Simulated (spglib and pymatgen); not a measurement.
Space group C222 (No. 21); a = 5.5698 Å, b = 10.1570 Å, c = 10.1795 Å, α = β = γ = 90.00°

| atom | site | symmetry | x | y | z |
|---|---|---|---|---|---|
| La | 4k | ..2 | 0.2500 | 0.2500 | 0.7527 |
| Mg | 2d | 222 | 0.5000 | 0.5000 | 0.5000 |
| Mg | 2a | 222 | 0.0000 | 0.0000 | 0.0000 |
| Mg | 2c | 222 | 0.0000 | 0.5000 | 0.5000 |
| Ag | 4k | ..2 | 0.2500 | 0.2500 | 0.0571 |
| Ag | 4k | ..2 | 0.2500 | 0.2500 | 0.4454 |
| Ag | 8l | 1 | 0.2499 | 0.0560 | 0.2507 |
| Ag | 2b | 222 | 0.0000 | 0.5000 | 0.0000 |

The cell is strained by +2 % along [010]; perpendicular directions and fractional coordinates are kept.

Task: Give the symmetry of the changed crystal and its independent sites.

Result: Orthorhombic, point group 222 (order 4, from 4), Pearson symbol oS28. Geometry alone; nothing is said of energy. Sites in one of the equivalent settings:

Space group C222 (No. 21); a = 5.5698 Å, b = 10.3602 Å, c = 10.1795 Å, α = β = γ = 90.00°

| atom | site | symmetry | x | y | z |
|---|---|---|---|---|---|
| La | 4k | ..2 | 0.2500 | 0.2500 | 0.7527 |
| Mg | 2d | 222 | 0.5000 | 0.5000 | 0.5000 |
| Mg | 2a | 222 | 0.0000 | 0.0000 | 0.0000 |
| Mg | 2c | 222 | 0.0000 | 0.5000 | 0.5000 |
| Ag | 4k | ..2 | 0.2500 | 0.2500 | 0.0571 |
| Ag | 4k | ..2 | 0.2500 | 0.2500 | 0.4454 |
| Ag | 8l | 1 | 0.2499 | 0.0560 | 0.2507 |
| Ag | 2b | 222 | 0.0000 | 0.5000 | 0.0000 |

Structure: Materials Project mp-1223267, relaxed with DFT. Analysis: spglib and pymatgen, 0.01 Å.
